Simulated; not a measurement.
Worked example: self-consistent single point of a (100) slab of SrZrO3 (parent structure as set up here; 10 atoms in the cell) in the unnamed code.

Method of the run: PBE (plane waves, PAW; the unnamed code).

```yaml
crystal:
  lattice:
    - [4.03744, 0.00000, 0.00000]
    - [0.00000, 4.03744, 0.00000]
    - [0.00000, 0.00000, 20.05610]
  atoms:
    - { symbol: Sr, position: [0.00000, 0.00000, 0.44967] }
    - { symbol: Sr, position: [0.00000, 0.00000, 0.65098] }
    - { symbol: Zr, position: [0.50000, 0.50000, 0.34902] }
    - { symbol: Zr, position: [0.50000, 0.50000, 0.55033] }
    - { symbol: O, position: [0.50000, 0.50000, 0.44967] }
    - { symbol: O, position: [0.50000, 0.00000, 0.34902] }
    - { symbol: O, position: [0.00000, 0.50000, 0.34902] }
    - { symbol: O, position: [0.50000, 0.50000, 0.65098] }
    - { symbol: O, position: [0.50000, 0.00000, 0.55033] }
    - { symbol: O, position: [0.00000, 0.50000, 0.55033] }
```

Reference input (self-consistent single point, DFT, PBE, plane waves, default PAW files): basis.ecutwfc = 30.9 Ry; kpoints.mp_grid.grid = 7 7 1; hamiltonian.xc = pbe; hamiltonian.pseudopotentials = {kind: paw} (the program's default PAW files); scf.occupations.method = fermi_dirac; scf.occupations.width = 0.0073 Ry. This run's input differs from it in these lines:

Input for the unnamed code:
```diff
@@ -18,2 +18,3 @@
   ecutwfc: 30.9 Ry
+  ecutrho_ratio: 2
 kpoints:
```

Log, with long lists cut:

```
SCF iter   1: F=—  HF=-18875.727248 eV  |F-HF|=—  |Δ(HF+E_count)|=         —  Δρ=1.67e-3  dr2=5.48e-2  ethr=1.77e-3  ⟨swp⟩=12.5  Hψ=2823  notcnv=0
all-band conjugate gradients solve this SCF's bands
preconditioner: auto → Resta (q_TF=auto, 2.158 Å⁻¹)
SCF iter   2: F=—  HF=-18875.719313 eV  |F-HF|=—  |Δ(HF+E_count)|=   7.93e-3  Δρ=1.12e-3  dr2=7.29e-3  ethr=6.85e-5  ⟨swp⟩=2.4  Hψ=909  notcnv=0  defer=8
   [... lines left out ...]
SCF iter   6: F=—  HF=-18875.717906 eV  |F-HF|=—  |Δ(HF+E_count)|=   9.72e-4  Δρ=5.23e-5  dr2=6.69e-6  ethr=9.06e-8  ⟨swp⟩=2.0  Hψ=902  notcnv=0  defer=19
SCF iter   7: F=—  HF=-18875.717909 eV  |F-HF|=—  |Δ(HF+E_count)|=   3.10e-6  Δρ=1.79e-5  dr2=7.52e-7  ethr=8.36e-9  ⟨swp⟩=2.0  Hψ=651  notcnv=0  defer=19
SCF iter   8: F=—  HF=-18875.717909 eV  |F-HF|=—  |Δ(HF+E_count)|=   6.23e-7  Δρ=9.38e-6  dr2=2.37e-7  ethr=9.40e-10  ⟨swp⟩=2.0  Hψ=776  notcnv=0  defer=19
SCF iter   9: F=-18875.717909 eV  HF=-18875.717909 eV  |F-HF|=9.13e-9  |Δ(HF+E_count)|=   2.08e-8  Δρ=2.57e-6  dr2=1.70e-8  ethr=1.25e-10  ⟨swp⟩=16.4  Hψ=2641  notcnv=0
SCF 1 converged in 9 iterations: F = -18875.717909 eV  dr2 = 1.70e-8
Free energy (F): -18875.717909 eV
Internal energy: -18875.717807 eV  (E = F + TS)
E sigma→0 (E₀):  -18875.717858 eV
Entropy (-TS):   -0.000102 eV (-0.010 meV/atom)
Fermi energy:    3.151672 eV
--- Forces (eV/Å), atoms counted from 1 ---
  atom   1  Sr    -0.00000000     0.00000000    -0.72005077
  atom   2  Sr    -0.00000000     0.00000000    -1.14849743
  atom   3  Zr     0.00000000     0.00000000     0.13168991
  atom   4  Zr    -0.00000000     0.00000000     1.03088540
  atom   5  O     -0.00000000     0.00000000    -1.45504225
  atom   6  O      0.00000000     0.00000000    -0.00931775
  atom   7  O     -0.00000000     0.00000000    -0.00931775
  atom   8  O      0.00000000     0.00000000     2.23056448
   [... lines left out ...]
        0.000000       0.000000       3.278395
  P = ⅓ Tr σ = 4.1093 GPa (41.093 kbar)
  The stress holds the Pulay correction, which leaves out the density cutoff's part. Without it, at fixed plane waves, as pw.x and ABINIT print it …
settings of this run that can trade accuracy for cost: basis.ecutrho_ratio < 4. Do not mix this run's numbers with those of runs without the same settings …
```

The run converged in 9 iterations. Against the reference run the free energy falls by 4.2 meV/atom, the largest force hardly changes (2.230 to 2.231 eV/Å) and the gap on the mesh goes from 1.574 to 1.519 eV. The full log also holds: “WARN basis.ecutrho_ratio = 2 (ecutrho = 840.8318350010292 eV) is below the records' recommended cutoff”.

The starting cell was generated: these elements placed on a structure prototype, without a prior relaxation; it need not be a known phase or ordering of this composition. The slab is cut from that crystal, and its faces are unrelaxed. Spin polarisation is off, though cut faces can carry moments; a gap of a slab can lie between surface states. The two faces of this cut differ, and no dipole correction was used. Forces in this geometry exceed 1 eV/Å. The cutoff lies below the one recommended for these files.
